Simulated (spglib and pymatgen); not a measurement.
Space group Pbcn (No. 60); a = 4.7593 Å, b = 17.7407 Å, c = 5.0939 Å, α = β = γ = 90.00°

```csv
atom,site,symmetry,x,y,z
Li,4c,.2.,0.0000,0.0479,0.2500
Sb,4c,.2.,0.0000,0.7185,0.2500
W,4c,.2.,0.0000,0.3968,0.2500
O,8d,1,0.2938,0.1361,0.0609
O,8d,1,0.2399,0.2933,0.0798
O,8d,1,0.2538,0.4576,0.1061
```

How many optical modes are there at Γ, of which symmetry, and which show in IR and Raman spectra?

Point group mmm, 36 atoms in the primitive cell, 108 modes. Γ = 12Ag + 15B1g + 12B2g + 15B3g + 12Au + 15B1u + 12B2u + 15B3u. Acoustic: B1u + B2u + B3u. IR active: 14B1u + 11B2u + 14B3u. Raman active: 12Ag + 15B1g + 12B2g + 15B3g. Silent: 12Au. (Labels as in phonopy's character tables, standard setting.)

Coordinates from mp-17290 of the Materials Project (computed, not measured). (spglib and pymatgen; tolerance 0.01 Å.)
